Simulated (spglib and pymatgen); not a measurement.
Film: TiPt, Pmma (No. 51), a = 4.6003 Å, b = 2.7682 Å, c = 4.8503 Å, α = β = γ = 90.00°.

Substrate: ZnO, P6₃mc (No. 186), a = b = 3.2373 Å, c = 5.2221 Å, α = β = 90.00°, γ = 120.00°; face (100).

Problem. Find a small coincidence cell for low-index faces of TiPt on ZnO (100), and its misfit.

Solution. One answer among several that fit: lattice matching after Zur and McGill, cells up to 250 Å², about 3 % in length and 1 % in angle, strain as put on the film; geometry alone, chemistry at the interface ignored.

```tsv
film face	film meshes	substrate meshes	area (Å²)	side 1 (Å)	side 2 (Å)	angle (°)	strain 1 (%)	strain 2 (%)
(100)	14	11	186.0	11.03	16.95	84.2	-1.3	+0.3
(010)	9	12	202.9	10.44	20.11	75.0	+0.4	+0.9
(001)	8	6	101.4	9.71	10.93	72.8	+1.1	-1.2
(110)	2	3	50.7	5.22	9.71	90.0	-2.7	+0.1
```

ZnO: The structure is the DFT-relaxed one (GGA, GGA+U or r2SCAN) of Materials Project entry mp-2133.

The structure is the DFT-relaxed one (GGA, GGA+U or r2SCAN) of Materials Project entry mp-998949. (spglib and pymatgen; tolerance 0.01 Å.)
